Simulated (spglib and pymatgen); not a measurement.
## RbBi$_{3}$F$_{10}$ structure problem

```cif
data_Bi24F80Rb8
_chemical_formula_sum 'Rb8 Bi24 F80'
_space_group_name_H-M_alt 'Fm-3m'
_space_group_IT_number 225
_space_group_name_Hall '-F 4 2 3'
_cell_length_a 11.98670
_cell_length_b 11.98670
_cell_length_c 11.98670
_cell_angle_alpha 90.000
_cell_angle_beta 90.000
_cell_angle_gamma 90.000
loop_
_atom_site_label
_atom_site_type_symbol
_atom_site_symmetry_multiplicity
_atom_site_Wyckoff_symbol
_atom_site_fract_x
_atom_site_fract_y
_atom_site_fract_z
_atom_site_occupancy
Rb1 Rb 8 c 0.25000 0.25000 0.25000 1
Bi1 Bi 24 e 0.00000 0.00000 0.24031 1
F1 F 48 i 0.16492 0.16492 0.50000 1
F2 F 32 f 0.11330 0.11330 0.11330 1
```

Question: List the strongest reflections for neutron radiation (λ = 1.5401 Å).

Answer: Simulated powder pattern, neutron, λ = 1.5401 Å (kinematic, ideal powder, no thermal factors, coherent scattering alone; the 30 strongest lines at most, above 1 %, up to 2θ = 90°):

```json
[
 {"2θ (°)": "14.76", "d (Å)": "5.993", "I/Imax (%)": "4.0", "hkl": "(200)"},
 {"2θ (°)": "20.94", "d (Å)": "4.238", "I/Imax (%)": "12", "hkl": "(220)"},
 {"2θ (°)": "25.72", "d (Å)": "3.460", "I/Imax (%)": "40", "hkl": "(222)"},
 {"2θ (°)": "29.78", "d (Å)": "2.997", "I/Imax (%)": "3.7", "hkl": "(400)"},
 {"2θ (°)": "33.39", "d (Å)": "2.680", "I/Imax (%)": "13", "hkl": "(420)"},
 {"2θ (°)": "36.69", "d (Å)": "2.447", "I/Imax (%)": "4.2", "hkl": "(422)"},
 {"2θ (°)": "39.00", "d (Å)": "2.307", "I/Imax (%)": "78", "hkl": "(333)+(511)"},
 {"2θ (°)": "42.62", "d (Å)": "2.119", "I/Imax (%)": "75", "hkl": "(440)"},
 {"2θ (°)": "44.67", "d (Å)": "2.026", "I/Imax (%)": "47", "hkl": "(531)"},
 {"2θ (°)": "45.34", "d (Å)": "1.998", "I/Imax (%)": "24", "hkl": "(442)+(600)"},
 {"2θ (°)": "49.83", "d (Å)": "1.828", "I/Imax (%)": "3.4", "hkl": "(533)"},
 {"2θ (°)": "50.44", "d (Å)": "1.807", "I/Imax (%)": "95", "hkl": "(622)"},
 {"2θ (°)": "52.86", "d (Å)": "1.730", "I/Imax (%)": "8.6", "hkl": "(444)"},
 {"2θ (°)": "54.62", "d (Å)": "1.678", "I/Imax (%)": "12", "hkl": "(551)+(711)"},
 {"2θ (°)": "55.19", "d (Å)": "1.662", "I/Imax (%)": "5.1", "hkl": "(640)"},
 {"2θ (°)": "57.47", "d (Å)": "1.602", "I/Imax (%)": "6.5", "hkl": "(642)"},
 {"2θ (°)": "61.85", "d (Å)": "1.498", "I/Imax (%)": "29", "hkl": "(800)"},
 {"2θ (°)": "63.98", "d (Å)": "1.454", "I/Imax (%)": "11", "hkl": "(644)+(820)"},
 {"2θ (°)": "66.06", "d (Å)": "1.413", "I/Imax (%)": "28", "hkl": "(660)+(822)"},
 {"2θ (°)": "67.61", "d (Å)": "1.384", "I/Imax (%)": "17", "hkl": "(751)+(555)"},
 {"2θ (°)": "68.12", "d (Å)": "1.375", "I/Imax (%)": "34", "hkl": "(662)"},
 {"2θ (°)": "71.64", "d (Å)": "1.316", "I/Imax (%)": "30", "hkl": "(911)+(753)"},
 {"2θ (°)": "78.02", "d (Å)": "1.223", "I/Imax (%)": "100", "hkl": "(844)"},
 {"2θ (°)": "79.46", "d (Å)": "1.205", "I/Imax (%)": "28", "hkl": "(933)+(771)"},
 {"2θ (°)": "79.95", "d (Å)": "1.199", "I/Imax (%)": "2.8", "hkl": "(10 0 0)+(860)"},
 {"2θ (°)": "81.86", "d (Å)": "1.175", "I/Imax (%)": "8.2", "hkl": "(862)+(10 2 0)"},
 {"2θ (°)": "83.77", "d (Å)": "1.153", "I/Imax (%)": "13", "hkl": "(10 2 2)+(666)"},
 {"2θ (°)": "87.09", "d (Å)": "1.118", "I/Imax (%)": "13", "hkl": "(953)"},
 {"2θ (°)": "87.56", "d (Å)": "1.113", "I/Imax (%)": "12", "hkl": "(10 4 0)"},
 {"2θ (°)": "89.46", "d (Å)": "1.094", "I/Imax (%)": "3.1", "hkl": "(10 4 2)"}
]
```

Structure: Materials Project mp-1209295, relaxed with DFT. (spglib and pymatgen; tolerance 0.01 Å.)
